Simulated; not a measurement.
# Transmission past a defect: armchair graphene nanoribbon (N = 4, H edges), Pt in place of one C, part 2 of 2

What does the defect do to the conductance?

DFT PBE, plane waves, PAW; relaxation of a wire's period (the session's first sound run).

So far. Step 3 (The wire at its relaxed period): At the computed energy nearest the Fermi level there are 0 channels a spin; the gap is 2.46 eV. Step 4 (Relaxation of the scattering region): The largest force component on a free atom ends at 0.055 eV/Å, under the limit of 0.07. Pt ends nearest to C at 1.93 Å, C at 1.94 Å and C at 1.94 Å. 9 atoms of the wire itself, hydrogen apart, moved by over 0.45 Å, up to 1.58 Å.

### 5. Transmission

This step: DFT PBE, plane waves, PAW; transmission of a junction in a wire.

The cell is now read as a scatterer between two semi-infinite leads, named by two sites one period apart. The scattering states in its self-consistent potential are matched to the leads' states at each energy. One point across is taken, as for a wire in vacuum.

input.yaml reads:

```yaml
crystal:
  lattice:
    - [12.543, 0.0, 0.0]
    - [0.0, 7.0, 0.0]
    - [0.0, 0.0, 30.2674500853]
  atoms:
    - { symbol: C, position: [0.354757898, 0.5, 0.001179639] }
    - { symbol: C, position: [0.548978842, 0.5, 0.999903585] }
    - { symbol: C, position: [0.354757898, 0.5, 0.046439409] }
    - { symbol: C, position: [0.548978842, 0.5, 0.047715463] }
    - { symbol: H, position: [0.721727157, 0.5, 0.055671512] }
    - { symbol: H, position: [0.27823797, 0.5, 0.063376107] }
    - { symbol: C, position: [0.450986285, 0.5, 0.071332156] }
    - { symbol: C, position: [0.645207229, 0.5, 0.07260821] }
[... 72 atom lines left out ...]
    - { symbol: C, position: [0.450986285, 0.5, 0.976286891] }
    - { symbol: C, position: [0.645207229, 0.5, 0.975010837] }
    - { symbol: H, position: [0.27823797, 0.5, 0.984242941] }
    - { symbol: H, position: [0.721727157, 0.5, 0.991947536] }
kpoints:
  mp_grid: { grid: [1, 1, 3] }
scf:
  occupations: { method: fermi_dirac, width: 0.05 }
hamiltonian:
  xc: pbe
output:
  transmission:
    e_range: [-1.5, 1.5]
    de: 0.05
    kmesh: [1, 1]
    reduced_basis: true
    leads: [[72, 0]]
  dos: { projected: true, e_range: [-4, 3] }
  write_potential: true
  write_density: true
  volumetric_format: npy
  elf: true
basis:
  ecutwfc: "340 eV"
```

Command:

```sh
$ dft run input.yaml --threads 8 --pin off --max-ram 16384MiB --backend cpu --events-out ev --progress --plain --runs-dir out
```

Elapsed: 3.5 min, on 8 threads of Arm Neoverse V1, shared host; peak memory 7.3 GiB.

Numbers from this step:

```
energy at zero smearing                                         : -26760.0631 eV
transmission at the energy nearest the Fermi level, one spin    : 0
step of the lead's Hamiltonian                                  : 35.6 meV
slowest decay in the lead at the energy nearest the Fermi level : 0.1664 Å⁻¹
```

Transmission, one spin against energy, zero at the Fermi level:

| energy (eV) | transmission, one spin |
| --- | --- |
| -1.50 | 0.949 |
| -1.40 | 0.716 |
| -1.30 | 0.0161 |
| -1.20 | 0 |
| -1.10 | 0 |
| -1.00 | 0 |
| -0.90 | 0 |
| -0.80 | 0 |
| -0.65 | 0 |
| -0.55 | 0 |
| -0.45 | 0 |
| -0.35 | 0 |
| -0.25 | 0 |
| -0.15 | 0 |
| -0.05 | 0 |
| 0.00 | 0 |
| 0.05 | 0 |
| 0.15 | 0 |
| 0.25 | 0 |
| 0.35 | 0 |
| 0.45 | 0 |
| 0.55 | 0 |
| 0.65 | 0 |
| 0.80 | 0 |
| 0.90 | 0 |
| 1.00 | 0 |
| 1.10 | 0 |
| 1.20 | 0 |
| 1.30 | 0.452 |
| 1.40 | 0.903 |
| 1.50 | 1.14 |

Open channels of the lead, one spin against energy, zero at the Fermi level:

| energy (eV) | open channels of the lead, one spin |
| --- | --- |
| -1.50 | 2 |
| -1.40 | 2 |
| -1.35 | 1 |
| -1.25 | 1 |
| -1.20 | 0 |
| -1.10 | 0 |
| -1.00 | 0 |
| -0.95 | 0 |
| -0.85 | 0 |
| -0.75 | 0 |
| -0.70 | 0 |
| -0.60 | 0 |
| -0.55 | 0 |
| -0.45 | 0 |
| -0.35 | 0 |
| -0.30 | 0 |
| -0.20 | 0 |
| -0.10 | 0 |
| -0.05 | 0 |
| 0.00 | 0 |
| 0.05 | 0 |
| 0.10 | 0 |
| 0.20 | 0 |
| 0.30 | 0 |
| 0.35 | 0 |
| 0.45 | 0 |
| 0.55 | 0 |
| 0.60 | 0 |
| 0.70 | 0 |
| 0.75 | 0 |
| 0.85 | 0 |
| 0.95 | 0 |
| 1.00 | 0 |
| 1.10 | 0 |
| 1.20 | 0 |
| 1.25 | 1 |
| 1.35 | 2 |
| 1.40 | 2 |
| 1.50 | 2 |

Projected DOS an atom over height of the atomic layer and energy from the Fermi level.  broadened by a Gaussian of 0.15 eV, since few k-points sample the long cell.

Ten even steps from '_' (0.00 states/eV) to '@' (1.76 states/eV), each cell a mean:
```
::................__....__..__....__..__....................__
______________________________________________________________
__________________________::__--______________________________
__________________________--__==..____________________________
__________________________::__--::____________________________
______________________________________________________________
______________________________________________________________
__________________________::__..--____________________________
__________________________..____..____________________________
______________________________________________________________
______________________________________________________________
......__............__________..____________..__............__
..______________..__....______....__________....__..____..____
..____________________________....__..________________________
..____________________________..____..________________________
______________________________::____..________________________
______________________________::____..________________________
..____________________________::____..________________________
______________________________--____..________________________
..........__..________________++____..________________........
..........................____@@..__....__..................__
..__....__................____%%::__::....................____
```
Columns: height of the atomic layer (Å) from 0.0357 to 30.1 (not evenly spaced); rows upwards: energy from the Fermi level (eV) from -3.98 to 1.47.

Electrostatic potential energy in the ca plane at fractional y = 0.525, with atoms of C and H within 0.2 Å of it. With pseudopotentials it is smooth inside the atoms' cores, unlike the true potential.

Ten even steps from '0' (-59 eV) to '9' (2 eV), each cell a mean:
```
99999999999999999999999999999999999999999999
99999999999999999999999999999999999999999999
99999999999999999999999999999999999999999999
99999999999999999999999999999999999999999999
99999999999999999999999999999999999999999999
99999899999999999999998999999999998999998899
89987589998899999999974799987799974799985589
25643699997547866899986447644799986347534799
02510589996003300599985004401699984005201799
57876778987547633578865457765568755568755568
79998558988999987215500489984005400689983016
78988789999999998547732578875347634678875347
04765799999999999989986215511589984126412689
14766899999999999999996215511589984126412689
78999999999999999999988778876336633689875347
89999999999999999999987899985005301699984005
79999999999999999999999999986568865699985578
79999999999999999999999999985799996589975899
99999999999999999999999999999999999999999999
99999999999999999999999999999999999999999999
99999999999999999999999999999999999999999999
99999999999999999999999999999999999999999999
99999999999999999999999999999999999999999999
99999999999999999999999999999999999999999999
```
Columns run along c (16.0 Å, from fractional 0.36 to 0.89 of the cell; values clipped at the 3rd and 97th percentile), rows up along a (12.5 Å). Atoms in or near the plane, at fractional coordinates: C at (0.50, 0.64), C at (0.54, 0.63), C at (0.62, 0.55), H at (0.63, 0.72), C at (0.64, 0.64), C at (0.69, 0.45), H at (0.70, 0.28), C at (0.72, 0.35), C at (0.71, 0.55), C at (0.76, 0.35), C at (0.76, 0.55), H at (0.77, 0.72), H at (0.78, 0.28), C at (0.79, 0.45) and more.

ELF in the ca plane at fractional y = 0.525, with atoms of C and H within 0.2 Å of it. It is the smooth field of the valence electrons, not physical close to the nuclei.

Ten even steps from '0' (0.00 × 1e-1) to '9' (9.95 × 1e-1), each cell a mean:
```
00000000000000000000000000000000000000000000
00000000000000000000000000000000000000000000
00000000000000000000000000000000000000000000
00011000110000022000000000000000110000110000
00267200575000477200121000010004762001573003
01699703998302899602785101352018996104998217
23799814999524899605998423786119998325999318
66588602786576687304897565786206986665786116
87246301562486355202652684155102642684365103
55688555687544687534775675687445786555886555
01452387135201466666675224774685255102642784
33687566588433577544431001565675576334785665
87457312564587676310111013676323774685365213
87457412575577665200001124653102653685475214
33686576577423566432110013443235786434775675
01463386246300355665421001234566664102642783
12899655799711565454421000124555676216997556
13999612899811563212210000011222576217997215
01798300699600231000000000000000243105995003
00254000145100000000000000000000010001441000
00000000000000000000000000000000000000000000
00000000000000000000000000000000000000000000
00000000000000000000000000000000000000000000
00000000000000000000000000000000000000000000
```
Columns run along c (16.0 Å, from fractional 0.24 to 0.76 of the cell), rows up along a (12.5 Å). Atoms in or near the plane, at fractional coordinates: C at (0.26, 0.45), C at (0.26, 0.65), H at (0.27, 0.28), H at (0.28, 0.72), C at (0.29, 0.35), C at (0.29, 0.55), C at (0.33, 0.36), C at (0.33, 0.55), H at (0.34, 0.72), H at (0.35, 0.28), C at (0.36, 0.65), C at (0.50, 0.64), C at (0.54, 0.63), C at (0.62, 0.55) and more.

Valence density in the ca plane at fractional y = 0.525, with atoms of C and H within 0.2 Å of it. It is the smooth field of the valence electrons, not physical close to the nuclei.

Values in e/Å³, 13 rows by 16 columns, each cell a mean:
```
0.0 0.0 0.0 0.0 0.0 0.0 0.0 0.0 0.0 0.0 0.0 0.0 0.0 0.0 0.0 0.0
0.0 0.0 0.0 0.0 0.0 0.0 0.0 0.0 0.0 0.0 0.0 0.0 0.0 0.0 0.0 0.0
0.0 0.0 0.0 0.0 0.0 0.0 0.0 0.0 0.0 0.0 0.0 0.0 0.1 0.0 0.0 0.0
0.5 0.7 0.4 0.3 0.5 0.2 0.2 0.2 0.8 0.3 0.7 0.1 0.8 0.4 0.8 0.3
1.7 1.5 0.4 0.6 1.7 1.6 0.8 0.3 1.5 1.6 1.3 0.2 1.2 1.6 1.6 0.4
0.6 0.7 0.8 0.5 0.6 0.8 1.4 1.2 1.4 0.5 1.4 1.3 1.5 0.5 1.1 1.4
1.0 0.8 0.4 0.1 0.1 0.2 0.7 0.8 1.5 1.0 1.6 0.7 1.4 1.0 1.4 0.9
1.0 0.7 0.2 0.0 0.0 0.1 0.2 0.2 1.1 1.1 1.6 0.7 1.4 1.1 1.5 0.8
0.3 0.2 0.2 0.1 0.0 0.0 0.1 0.3 0.5 0.2 1.3 1.5 1.5 0.3 0.9 1.5
0.2 0.1 0.1 0.0 0.0 0.0 0.0 0.1 0.1 0.1 0.7 0.2 0.6 0.2 0.6 0.3
0.0 0.0 0.0 0.0 0.0 0.0 0.0 0.0 0.0 0.0 0.0 0.0 0.0 0.0 0.0 0.0
0.0 0.0 0.0 0.0 0.0 0.0 0.0 0.0 0.0 0.0 0.0 0.0 0.0 0.0 0.0 0.0
0.0 0.0 0.0 0.0 0.0 0.0 0.0 0.0 0.0 0.0 0.0 0.0 0.0 0.0 0.0 0.0
```
Columns run along c (16.0 Å, from fractional 0.36 to 0.89 of the cell), rows up along a (12.5 Å). Atoms in or near the plane, at fractional coordinates: C at (0.50, 0.64), C at (0.54, 0.63), C at (0.62, 0.55), H at (0.63, 0.72), C at (0.64, 0.64), C at (0.69, 0.45), H at (0.70, 0.28), C at (0.72, 0.35), C at (0.71, 0.55), C at (0.76, 0.35), C at (0.76, 0.55), H at (0.77, 0.72), H at (0.78, 0.28), C at (0.79, 0.45) and more.

The transmission at the computed energy nearest the Fermi level is 0, with 0 channels a spin open in the lead. The lead's Hamiltonian steps by 35.6 meV, which the program calls too much for a lead.

### 6. The perfect wire

This step: DFT PBE, plane waves, PAW; channels and complex bands of a perfect wire; changed: scf.occupations = {"method": "methfessel_paxton", "width": 2.0}, scf.max_iter = 75.

System of this step: armchair graphene nanoribbon (N = 4, H edges). The cell holds 12 atoms: 8 C and 4 H. Its edges and angles: a = 12.543 Å, b = 7.000 Å, c = 4.324 Å, α = 90.0°, β = 90.0°, γ = 90.0°. Vacuum lies along a and b. The structure's axis is c.

The input of the run on the perfect lead is made doubtful on purpose.

input.yaml reads:

```yaml
crystal:
  lattice:
    - [12.543, 0.0, 0.0]
    - [0.0, 7.0, 0.0]
    - [0.0, 0.0, 4.3239214408]
  atoms:
    - { symbol: C, position: [0.354757898, 0.5, 0.008257472] }
    - { symbol: C, position: [0.548978842, 0.5, 0.999325095] }
    - { symbol: C, position: [0.354757898, 0.5, 0.325075861] }
    - { symbol: C, position: [0.548978842, 0.5, 0.334008238] }
    - { symbol: H, position: [0.721727157, 0.5, 0.389700584] }
    - { symbol: H, position: [0.27823797, 0.5, 0.44363275] }
    - { symbol: C, position: [0.450986285, 0.5, 0.499325095] }
    - { symbol: C, position: [0.645207229, 0.5, 0.508257472] }
    - { symbol: C, position: [0.450986285, 0.5, 0.834008238] }
    - { symbol: C, position: [0.645207229, 0.5, 0.825075861] }
    - { symbol: H, position: [0.27823797, 0.5, 0.889700584] }
    - { symbol: H, position: [0.721727157, 0.5, 0.94363275] }
kpoints:
  mp_grid: { grid: [1, 1, 19] }
scf:
  occupations: { method: methfessel_paxton, width: 2.0 }
  max_iter: 75
hamiltonian:
  xc: pbe
output:
  transmission:
    e_range: [-1.5, 1.5]
    de: 0.05
    kmesh: [1, 1]
    reduced_basis: true
    leads: [[0, 0]]
basis:
  ecutwfc: "340 eV"
```

Run time: 17 s. Hardware: 8 threads; peak memory 1.2 GiB; 96 s of CPU time.

Residual by cycle:

cycle, log10 residual and a bar from the least value:
```
        1       -1.0 ##############################
        2       -1.7 ###########################
        3       -2.5 ########################
        4       -3.8 ###################
        5       -5.2 #############
        6       -6.7 #######
        7       -8.5
```

The run finished. A setting was moved off its sound value on purpose, so it serves as a test and not as the result.

The fault put into the input: a smearing of electronvolts (scf.occupations).

Side by side:

| quantity | this run | sound run | difference |
| --- | --- | --- | --- |
| energy at zero smearing (eV) | -2070.3 | -2070.5 | 0.132 |
| slowest decay in the lead at the energy nearest the Fermi level (Å⁻¹) | 0.1653 | 0.1662 | -9.0e-4 |
| band gap (eV) | 2.4827 | 2.4632 | 0.0195 |

### 7. What came out

In words: Summed over the computed window, 35 % of the lead's open channels pass the defect. The undoped leads have a gap, so the conductance at their level is exponentially small; the transmission in the bands is what a gate or doping would reach. Transport is coherent and elastic here: the atoms are frozen, so scattering by vibrations plays no part. With Pt in place of one C several atoms of the wire itself moved far in the relaxation, so the changed stretch between the held leads may scatter as well as the defect. The free region is short: held atoms still bear up to 0.5 eV/Å after a relaxation. Spin-orbit coupling is left out, which matters for the bands of heavy atoms. In 1 run the program finds the step of the lead's Hamiltonian too large, so longer leads may change the transmission. A junction with open d shells ran without spin, after the few moments seeded in its relaxation died away; moments on all d atoms were not tried. A cutoff under the files' recommended one was taken to save time; its effect on T(E) was not tested here.

[Logs are printed without paths, hosts, clocks, repeated set-up lines and the standing remarks that a program may print on its own settings, such as how far it seeks lower states.]

[Hosts, paths, dates, database ids (printed as entryN), source tags and the programs' standing remarks are cut or masked in the printed files.]
